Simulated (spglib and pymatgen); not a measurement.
```cif
data_Cs12Sb4Se16
_chemical_formula_sum 'Cs12 Sb4 Se16'
_space_group_name_H-M_alt 'Pnma'
_space_group_IT_number 62
_space_group_name_Hall '-P 2ac 2n'
_cell_length_a 10.31166
_cell_length_b 12.09940
_cell_length_c 10.61753
_cell_angle_alpha 90.000
_cell_angle_beta 90.000
_cell_angle_gamma 90.000
loop_
_atom_site_label
_atom_site_type_symbol
_atom_site_symmetry_multiplicity
_atom_site_Wyckoff_symbol
_atom_site_fract_x
_atom_site_fract_y
_atom_site_fract_z
_atom_site_occupancy
Cs1 Cs 8 d 0.05296 0.04178 0.19779 1
Cs2 Cs 4 c 0.14727 0.75000 0.41433 1
Sb1 Sb 4 c 0.27138 0.25000 0.47710 1
Se1 Se 8 d 0.15086 0.07929 0.53456 1
Se2 Se 4 c 0.01090 0.75000 0.08128 1
Se3 Se 4 c 0.30504 0.25000 0.24498 1
```

Task: Treat the ions as point charges Cs +1, Sb +5, Se -2: what are the Madelung potentials and the lattice sum per formula unit?

Result: Ewald energy -171.21 eV per Cs3SbSe4 (-16519 kJ/mol). Potentials: Cs (8d) -7.36 V, Cs (4c) -8.60 V, Sb (4c) -35.77 V, Se (8d) 16.92 V, Se (4c at 0.011, 0.750, 0.081) 18.43 V, Se (4c at 0.305, 0.250, 0.245) 17.86 V (zero of potential: the cell average). This is the point-charge term alone, without repulsion, polarisation or covalency.

Structure: Materials Project mp-17811, relaxed with DFT. Analysis: spglib and pymatgen, 0.01 Å.
